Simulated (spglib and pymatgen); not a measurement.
Rb$_{2}$NaAlF$_{6}$: a form to analyse

```
CELL_PARAMETERS angstrom
      0.00000     4.22464     4.22464
      4.22464     0.00000     4.22464
      4.22464     4.22464     0.00000
ATOMIC_POSITIONS crystal
  Rb 0.75000 0.75000 0.75000
  Rb 0.25000 0.25000 0.25000
  Na 0.50000 0.50000 0.50000
  Al 0.00000 0.00000 0.00000
  F  0.78110 0.21890 0.21890
  F  0.21890 0.78110 0.78110
  F  0.21890 0.78110 0.21890
  F  0.78110 0.21890 0.78110
  F  0.21890 0.21890 0.78110
  F  0.78110 0.78110 0.21890
```

**Question.** Give it as an XYZ file.

**Answer.** 
```xyz
10
Lattice="0.0000 4.2246 4.2246 4.2246 0.0000 4.2246 4.2246 4.2246 0.0000" Properties=species:S:1:pos:R:3 pbc="T T T"
Rb     6.3370     6.3370     6.3370
Rb     2.1123     2.1123     2.1123
Na     4.2246     4.2246     4.2246
Al     0.0000     0.0000     0.0000
F      1.8495     4.2246     4.2246
F      6.5997     4.2246     4.2246
F      4.2246     1.8495     4.2246
F      4.2246     6.5997     4.2246
F      4.2246     4.2246     1.8495
F      4.2246     4.2246     6.5997
```

Coordinates from mp-1079583 of the Materials Project (computed, not measured). (spglib and pymatgen; tolerance 0.01 Å.)
